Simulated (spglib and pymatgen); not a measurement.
# Er2Al4CoGe2 in I4/mmm

Space group I4/mmm (No. 139); a = 4.1103 Å, b = 4.1103 Å, c = 19.4232 Å, α = 90.00°, β = 90.00°, γ = 90.00°

```tsv
atom	site	symmetry	x	y	z
Er	4e	4mm	0.0000	0.0000	0.1847
Al	8g	2mm.	0.0000	0.5000	0.0662
Co	2a	4/mmm	0.0000	0.0000	0.0000
Ge	4e	4mm	0.0000	0.0000	0.3356
```

**Question.** Generate every atomic position in the conventional cell.

**Answer.** 18 atoms, in fractional coordinates:

| atom | x | y | z |
|---|---|---|---|
| Er | 0.0000 | 0.0000 | 0.1847 |
| Er | 0.0000 | 0.0000 | 0.8153 |
| Er | 0.5000 | 0.5000 | 0.3153 |
| Er | 0.5000 | 0.5000 | 0.6847 |
| Al | 0.0000 | 0.5000 | 0.0662 |
| Al | 0.0000 | 0.5000 | 0.4338 |
| Al | 0.0000 | 0.5000 | 0.5662 |
| Al | 0.0000 | 0.5000 | 0.9338 |
| Al | 0.5000 | 0.0000 | 0.0662 |
| Al | 0.5000 | 0.0000 | 0.4338 |
| Al | 0.5000 | 0.0000 | 0.5662 |
| Al | 0.5000 | 0.0000 | 0.9338 |
| Co | 0.0000 | 0.0000 | 0.0000 |
| Co | 0.5000 | 0.5000 | 0.5000 |
| Ge | 0.0000 | 0.0000 | 0.3356 |
| Ge | 0.0000 | 0.0000 | 0.6644 |
| Ge | 0.5000 | 0.5000 | 0.1644 |
| Ge | 0.5000 | 0.5000 | 0.8356 |

Structure: Materials Project mp-1205974, relaxed with DFT. Analysis: spglib and pymatgen, 0.01 Å.
